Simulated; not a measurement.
## A series of runs on a sheet of Br (2 atoms in the cell)

```
Br
1.0
    3.58563     0.00000     0.00000
   -1.79281     3.10524     0.00000
    0.00000     0.00000    15.21426
Br
2
Cartesian
  1.80655   1.01752   8.19738
 -0.01373   2.08772   7.01688
```

Base run A: PBE, self-consistent single point.

Its settings: basis.ecutwfc = 420 eV; kpoints.mp_grid.grid = 9 9 1; hamiltonian.xc = pbe; hamiltonian.pseudopotentials = {kind: paw} (the program's default PAW files); scf.occupations.method = methfessel_paxton; scf.occupations.width = 0.1 eV.

The starting cell was generated: these elements placed on a structure prototype, without a prior relaxation; it need not be a known phase or ordering of this composition. Its atoms were displaced at random. In the base run, forces exceed 1 eV/Å.

ΔF is the free energy per atom less that of run A. 

Run A gave: largest force (eV/Å) 5.025.

Runs:
- B: lattice scaled in the plane by 0.97
- C: lattice scaled in the plane by 0.97; basis.ecutwfc: 420 eV → 250 eV
- D: lattice scaled in the plane by 0.985
- E: lattice scaled in the plane by 0.985; basis.ecutwfc: 420 eV → 250 eV
- F: lattice scaled in the plane by 1.015
- G: lattice scaled in the plane by 1.015; basis.ecutwfc: 420 eV → 250 eV
- H: lattice scaled in the plane by 1.03
- I: lattice scaled in the plane by 1.03; basis.ecutwfc: 420 eV → 250 eV
- J: basis.ecutwfc: 420 eV → 250 eV

Question: What does run B change against A?

Answer: The free energy rises by 421 meV/atom and the largest force goes from 5.025 to 6.604 eV/Å.

Question: What does run G change against A?

Answer: The free energy goes up by 15.3 meV/atom and the largest force goes from 5.025 to 4.397 eV/Å.

Question: What does run F change against A?

Answer: The free energy falls by 182 meV/atom and the largest force goes from 5.025 to 4.381 eV/Å.

```csv
run,ΔF (meV/atom),largest force (eV/Å)
A,0.00,5.025
B,421.2,6.604
C,619.7,6.625
D,200.7,5.761
E,398.4,5.780
F,-182.1,4.381
G,15.3,4.397
H,-347.0,3.805
I,-148.3,3.821
J,199.5,5.043
```

Keys are those of the program.
